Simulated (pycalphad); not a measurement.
Source of the numbers: pycalphad with the COST 507 light-alloy database (1999); pressure 1 atm. The data set is of 1999 and partly superseded. Phase fractions are per mole of atoms.

Question: Give the equilibrium state of Mg-6.231Al-0.3371Cu (wt.%) at 850 K.

Answer: hcp, fraction 0.739, with 3.7 Al, <0.01 Cu wt.%; liquid, fraction 0.261, with 13.2 Al, 1.3 Cu wt.%.

Question: Give the equilibrium state of Mg-6.231Al-0.3371Cu (wt.%) at 630 K.

Answer: 
```
T = 630.00 K, P = 101325 Pa, N = 1 mol of atoms
G = -24837 J/mol, H = 9250 J/mol, S = 54.11 J/(mol K)  (SER reference)
chemical potentials (J/mol): Mg -24462, Al -29967, Cu -73911
phase             fraction      x(Mg)      x(Al)      x(Cu)
HCP_A3              0.9931     0.9461     0.0539   1.22e-06
QPHASE              0.0069     0.3750     0.4375     0.1875
```

Database names, with the compositions (at.%) that they take in these runs: QPHASE: Al 44 Mg 38 Cu 19. HCP_A3 is hcp.
